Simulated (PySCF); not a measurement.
Gas-phase reaction: N₂ + 2 Si₂H₆ = SiH₂(NH₂)₂ + 3 SiH₂

Computed with PySCF and rigid-rotor harmonic-oscillator thermochemistry at 1 bar. † marks an energy on the PBE0/def2-TZVP geometry and frequencies; other levels use their own. 6-31G* has spherical d functions here. All species are closed-shell singlets. B3LYP is the form with VWN-RPA correlation. SiH₂(NH₂)₂: computed as isolated molecules; such fragments, hydroxides, amides, oligomers or adducts are transient or little studied in the gas.

B3LYP/6-31G* gives ΔH°(298 K) = 534 kJ.

Q: What do PBE/def2-TZVP†, PBE0/def2-QZVP†, ωB97M-V/def2-TZVP† give?

A: PBE/def2-TZVP†: 529 kJ; PBE0/def2-QZVP†: 517 kJ; ωB97M-V/def2-TZVP†: 488 kJ. For scale, ΔH°(298 K) is 534 kJ at this level, 488 kJ at ωB97M-V/def2-TZVP†, and runs from 483 to 584 kJ over the 19 levels computed († marks an energy on the PBE0/def2-TZVP geometry).
